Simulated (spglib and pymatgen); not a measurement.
# Zn(InS₂)₂: one structure

```
Zn(InS2)2
1.0
    3.92476     0.00000     0.00000
   -1.96238     3.39894     0.00000
    0.00000     0.00000    25.30957
Zn In S
2 4 8
Direct
  0.00000   0.00000   0.41189
  0.00000   0.00000   0.91189
  0.33333   0.66667   0.09736
  0.66667   0.33333   0.59736
  0.66667   0.33333   0.25556
  0.33333   0.66667   0.75556
  0.66667   0.33333   0.43172
  0.33333   0.66667   0.93172
  0.33333   0.66667   0.19436
  0.66667   0.33333   0.69436
  0.00000   0.00000   0.30514
  0.00000   0.00000   0.80514
  0.00000   0.00000   0.55447
  0.00000   0.00000   0.05447
```

### Question
Give the reciprocal lattice vectors (with 2π) and the volume of the Brillouin zone.

### Answer
rows in 1/Å:
```
1.6009  0.9243  0.0000
0.0000  1.8486  0.0000
0.0000  0.0000  0.2483
```

Zone volume 0.7347 Å⁻³.

### Question
How many irreducible k-points remain of a Γ-centred 7×7×1 mesh, with time reversal?

### Answer
8 of 49.

Coordinates from mp-560262 of the Materials Project (computed, not measured). Worked out with spglib and pymatgen to 0.01 Å.
